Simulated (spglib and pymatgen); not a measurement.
An unreduced description of a crystal follows.

```xyz
12
Lattice="5.9087 -0.5960 -6.4969 5.3603 -2.0250 0.0070 -1.2115 -3.2097 -0.8074" Properties=species:S:1:pos:R:3 pbc="T T T"
Co     3.6432    -1.6355    -4.7086
Co     0.6191    -1.5191    -0.6334
Co     1.6198    -3.5229    -1.8618
Co     4.5044    -4.0025    -4.2836
Cr     4.0515    -2.4280    -2.1706
Cr     6.8157    -3.2218    -3.1627
Cr     9.4564    -5.2350    -6.8145
Cr     6.6923    -4.4412    -5.8224
P      2.4228    -3.3137    -3.8984
P      8.5441    -2.9744    -6.7398
P      4.9639    -4.6886    -2.2454
P      5.7248    -2.3243    -5.0938
```

Task: Find the space group, the conventional cell and the occupied Wyckoff positions.

Result: Orthorhombic, point group mmm, Pearson symbol oP12; the primitive cell holds 12 atoms. Sites, in one of the equivalent choices of origin:

Space group Pnma (No. 62); a = 5.7301 Å, b = 3.5245 Å, c = 6.6816 Å, α = 90.00°, β = 90.00°, γ = 90.00°

| atom | site | symmetry | x | y | z |
|---|---|---|---|---|---|
| Cr | 4c | .m. | 0.4728 | 0.2500 | 0.1735 |
| Co | 4c | .m. | 0.1433 | 0.7500 | 0.0635 |
| P | 4c | .m. | 0.2389 | 0.2500 | 0.8768 |

Structure: Materials Project mp-1102834, relaxed with DFT. (spglib and pymatgen; tolerance 0.01 Å.)
